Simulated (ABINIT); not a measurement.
## A self-consistent single point of Sr5Si3 (I4cm, 16 atoms in the cell) with ABINIT

Method: LDA (PW92), norm-conserving pseudopotentials (PseudoDojo nc-sr-04 LDA standard) (plane waves; ABINIT).

This input was run:

```
# Sr5Si3, PseudoDojo nc-sr-04 LDA standard
pp_dirpath "./"
pseudos "Sr.upf, Si.upf"
acell 9.6938046452 9.6938046452 9.6938046452 Angstrom
rprim
        -0.4154715457    0.4154715457    0.8091766120
         0.4154715457   -0.4154715457    0.8091766120
         0.4154715457    0.4154715457   -0.8091766120
natom 16
ntypat 2
znucl 38 14
typat 1 1 2 2 2 2 1 1 1 1 2 2 1 1 1 1
xcart
        -0.0000000000   -0.0000000000    0.1098160000
        -0.0000000000   -0.0000000000    7.9538160000
        -0.8779950000    3.1495050000    7.8440000000
         0.8779950000    3.1495050000   -0.0000000000
         4.9054950000    0.8779950000   -0.0000000000
         3.1495050000    0.8779950000    7.8440000000
         1.4176800000    5.4451800000    2.2433840000
         2.6098200000    1.4176800000    2.2433840000
         2.6098200000   -1.4176800000   10.0873840000
         1.4176800000    2.6098200000   10.0873840000
        -0.0000000000   -0.0000000000    3.9220000000
        -0.0000000000   -0.0000000000   11.7660000000
         1.4176800000    5.4451800000   -2.2433840000
         2.6098200000    1.4176800000   -2.2433840000
         2.6098200000   -1.4176800000    5.6006160000
         1.4176800000    2.6098200000    5.6006160000
      Angstrom
ecut 68 Ry
occopt 3
tsmear 0.1 eV
nband 77
kptopt 1
ngkpt 3 3 3
nshiftk 1
shiftk 0 0 0
nstep 80
tolvrs 1.0e-11
prtwf 0
prtden 0
prtvol 1
enunit 2
```

Output, abridged:

```
 Symmetries : space group I4 c m (#108); Bravais tI (body-center tetrag.)

 -outvars: echo values of preprocessed input variables --------
            acell      1.8318635965E+01  1.8318635965E+01  1.8318635965E+01 Bohr
             ecut      3.40000000E+01 Hartree
           enunit           2
              ixc       -1012
         kptrlatt        3    0    0      0    3    0      0    0    3
          kptrlen      4.56652320E+01
            natom          16
            nband          77
            ngfft         100     100     100
             nkpt           6
            nstep          80
             nsym           8
           ntypat           2
           occopt           3
            rprim     -4.1547154570E-01  4.1547154570E-01  8.0917661200E-01
                       4.1547154570E-01 -4.1547154570E-01  8.0917661200E-01
                       4.1547154570E-01  4.1547154570E-01 -8.0917661200E-01
          spgroup         108
           tolvrs      1.00000000E-11
           tsmear      3.67493254E-03 Hartree
            typat      1  1  2  2  2  2  1  1  1  1  2  2  1  1  1  1
             xred      7.0000000212E-03  7.0000000212E-03  4.2819969792E-11
                       5.0700000002E-01  5.0700000002E-01  4.2819969792E-11
                       8.9100000002E-01  3.9100000002E-01  2.8200000005E-01
                       3.9100000002E-01  1.0900000002E-01  5.0000000004E-01
                       1.0900000002E-01  6.0900000002E-01  7.1800000004E-01
                       6.0900000002E-01  8.9100000002E-01  5.0000000004E-01
                       8.1900000002E-01  3.1900000002E-01  8.5200000005E-01
                       3.1900000002E-01  4.6700000001E-01  5.0000000004E-01
                       4.6700000001E-01  9.6700000001E-01  1.4800000003E-01
                       9.6700000001E-01  8.1900000002E-01  5.0000000004E-01
                       2.5000000002E-01  2.5000000002E-01  4.2819969792E-11
   [... lines left out ...]
                       3.3000000029E-02  1.8100000002E-01  5.0000000004E-01
                       1.8100000002E-01  6.8100000002E-01  1.4800000003E-01
                       6.8100000002E-01  5.3300000003E-01  5.0000000004E-01
            znucl       38.00000   14.00000

== DATASET  1 ==================================================================

 Real(R)+Recip(G) space primitive vectors, cartesian coordinates (Bohr,Bohr^-1):
 R(1)= -7.6108720  7.6108720 14.8230118  G(1)=  0.0000000  0.0656955  0.0337313
 R(2)=  7.6108720 -7.6108720 14.8230118  G(2)=  0.0656955  0.0000000  0.0337313
 R(3)=  7.6108720  7.6108720-14.8230118  G(3)=  0.0656955  0.0656955  0.0000000
 Unit cell volume ucvol=  3.4345139E+03 bohr^3
 Angles (23,13,12)=  1.30901969E+02  1.30901969E+02  7.19688760E+01 degrees

 getcut: wavevector=  0.0000  0.0000  0.0000  ngfft= 100 100 100
         ecut(hartree)=     34.000   => boxcut(ratio)=   2.07983

12 -1012 2 -1 1812                            pspcod,pspxc,lmax,lloc,mmax
     nproj     2     2     2

12 -1012 2 -1 1510                            pspcod,pspxc,lmax,lloc,mmax
     nproj     2     2     2

   2.01161495E+04                                ecore*ucvol(ha*bohr**3)

_setup2: Arith. and geom. avg. npw (full set) are   32524.185   32524.177
--- !BeginCycle
solver: {iscf: 7, nstep: 80, nline: 4, wfoptalg: 0, }
tolerances: {tolvrs: 1.00E-11, }
...

     iter   Etot(hartree)      deltaE(h)  residm     vres2
 ETOT  1  -368.11462815134    -3.681E+02 2.924E-02 7.399E+03
 ETOT  2  -368.51610579538    -4.015E-01 1.278E-02 4.948E+02
 ETOT  3  -368.53766742120    -2.156E-02 2.231E-03 6.269E+01
 ETOT  4  -368.53964459602    -1.977E-03 1.576E-03 2.596E+00
 ETOT  5  -368.53975224587    -1.076E-04 1.089E-03 1.206E-01
 ETOT  6  -368.53975803597    -5.790E-06 7.413E-04 2.017E-02
 ETOT  7  -368.53975852534    -4.894E-07 5.794E-04 9.401E-03
 ETOT  8  -368.53975872450    -1.992E-07 2.913E-04 1.094E-03
 ETOT  9  -368.53975875315    -2.865E-08 1.945E-04 2.339E-06
 ETOT 10  -368.53975875327    -1.198E-10 8.755E-05 1.053E-07
 ETOT 11  -368.53975875330    -3.121E-11 7.445E-05 3.236E-08
 ETOT 12  -368.53975875328     1.876E-11 5.328E-05 2.653E-10
 ETOT 13  -368.53975875328     9.663E-13 4.944E-05 3.264E-11
 ETOT 14  -368.53975875328    -6.821E-13 3.642E-05 1.281E-12
 At SCF step   14       vres2   =  1.28E-12 < tolvrs=  1.00E-11 =>converged.

 Cartesian components of stress tensor (hartree/bohr^3)
  sigma(1 1)=  8.44848825E-05  sigma(3 2)=  0.00000000E+00
  sigma(2 2)=  8.44848825E-05  sigma(3 1)=  0.00000000E+00
  sigma(3 3)=  6.91659131E-05  sigma(2 1)=  0.00000000E+00

 ----iterations are completed or convergence reached----

 reduced coordinates (array xred) for   16 atoms
       0.007000000021      0.007000000021      0.000000000043
       0.507000000021      0.507000000021      0.000000000043
       0.891000000023      0.391000000023      0.282000000046
       0.391000000023      0.109000000020      0.500000000043
       0.109000000020      0.609000000020      0.718000000040
       0.609000000020      0.891000000023      0.500000000043
       0.819000000022      0.319000000022      0.852000000052
       0.319000000022      0.467000000014      0.500000000043
       0.467000000014      0.967000000014      0.148000000034
       0.967000000014      0.819000000022      0.500000000043
       0.250000000015      0.250000000015      0.000000000043
       0.750000000015      0.750000000015      0.000000000043
       0.533000000029      0.033000000029      0.852000000052
       0.033000000029      0.181000000021      0.500000000043
       0.181000000021      0.681000000021      0.148000000034
       0.681000000021      0.533000000029      0.500000000043
 cartesian forces (eV/Angstrom) at end:
    1     -0.00000000000000    -0.00000000000000    -0.17952683044770
    2     -0.00000000000000    -0.00000000000000    -0.17952683044770
    3      0.14346776902450     0.14346776902450     0.02137820261963
    4     -0.14346776902450     0.14346776902450     0.02137820261963
    5     -0.14346776902450    -0.14346776902450     0.02137820261963
    6      0.14346776902450    -0.14346776902450     0.02137820261963
    7      0.05781402504110     0.05781402504110    -0.07142106756670
    8     -0.05781402504110     0.05781402504110    -0.07142106756670
    9     -0.05781402504110    -0.05781402504110    -0.07142106756670
   10      0.05781402504110    -0.05781402504110    -0.07142106756670
   [... lines left out ...]
 Fermi (or HOMO) energy (hartree) =   0.20458   Average Vxc (hartree)=  -0.33317
 Fermi (or HOMO) energy (eV) =   5.56689   Average Vxc (eV)=  -9.06603
   [... lines left out ...]
  -2.54678   -2.18987   -0.78369   -0.53119    0.24624    0.24624    2.90696    3.33323
   3.37251    3.69439    3.69439    3.75627    3.92552    3.92552    4.07306    4.79889
   4.79889    4.86117    5.02804    5.07125    5.21419    5.33112    5.33112    5.35629
   6.62153    6.62153    6.68753    6.84346    7.13312    7.13312    7.32734    7.41367
   7.42422    7.85955    7.94779    7.95022    8.07832
 prteigrs : prtvol=0 or 1, do not print more k-points.

--- !EnergyTerms
comment             : Components of total free energy in Hartree
kinetic             :  1.00512868121707E+02
hartree             :  6.08006138076431E+01
xc                  : -9.24281681620962E+01
Ewald energy        : -2.48725243654867E+02
psp_core            :  5.85705864570487E+00
local_psp           : -2.50343042736163E+02
non_local_psp       :  5.57954170740646E+01
internal            : -3.68530496904007E+02
'-kT*entropy'       : -9.26184927367464E-03
total_energy        : -3.68539758753280E+02
total_energy_eV     : -1.00284768431073E+04
band_energy         : -4.36504132779260E+01
...

-Cartesian components of stress tensor (GPa)         [Pressure= -2.3354E+00 GPa]
- sigma(1 1)=  2.48563064E+00  sigma(3 2)=  0.00000000E+00
- sigma(2 2)=  2.48563064E+00  sigma(3 1)=  0.00000000E+00
- sigma(3 3)=  2.03493108E+00  sigma(2 1)=  0.00000000E+00

 Calculation completed.
```

The run converged in 14 iterations.

The starting cell comes from a database of published, mostly measured structures (it also holds non-ambient and calculated ones), without a prior relaxation at this level.

Cost on one core of a shared machine: roughly 20 min.
